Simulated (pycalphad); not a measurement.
CALPHAD calculation (pycalphad, COST 507 light-alloy database (1999)), 1 atm. The data set is of 1999 and partly superseded. Diffusion is slow at the low end, where real alloys seldom reach equilibrium.

Problem. How does the equilibrium phase assembly of Nb-0.46Ti (at.%) change on cooling from 2727 °C to 227 °C?

Solution. 
```csv
T (°C),phases above,phases below
2472.3,LIQUID,BCC_A2 + LIQUID
2468.3,BCC_A2 + LIQUID,BCC_A2
```
Changes were sought between steps of 50 K, so a narrower field can be missed.

BCC_A2 is bcc.
